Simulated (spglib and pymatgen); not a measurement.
**SmAlCu4 in P-6m2**

```cif
data_AlCu4Sm
_chemical_formula_sum 'Sm1 Al1 Cu4'
_space_group_name_H-M_alt 'P-6m2'
_space_group_IT_number 187
_space_group_name_Hall 'P -6 2'
_cell_length_a 5.27312
_cell_length_b 5.27312
_cell_length_c 3.99593
_cell_angle_alpha 90.000
_cell_angle_beta 90.000
_cell_angle_gamma 120.000
loop_
_atom_site_label
_atom_site_type_symbol
_atom_site_symmetry_multiplicity
_atom_site_Wyckoff_symbol
_atom_site_fract_x
_atom_site_fract_y
_atom_site_fract_z
_atom_site_occupancy
Sm1 Sm 1 e 0.66667 0.33333 0.00000 1
Al1 Al 1 a 0.00000 0.00000 0.00000 1
Cu1 Cu 1 c 0.33333 0.66667 0.00000 1
Cu2 Cu 3 k 0.16792 0.33583 0.50000 1
```

Question: Decompose the zone-centre vibrations into irreducible representations and say which are IR or Raman active.

Answer: Point group -6m2, 6 atoms in the primitive cell, 18 modes. Γ = A1' + A2' + 5E' + 4A2'' + E''. Acoustic: E' + A2''. IR active: 4E' + 3A2''. Raman active: A1' + 4E' + E''. Silent: A2'. (Labels as in phonopy's character tables, standard setting.)

The structure is the DFT-relaxed one (GGA, GGA+U or r2SCAN) of Materials Project entry mp-1219115. (spglib and pymatgen; tolerance 0.01 Å.)
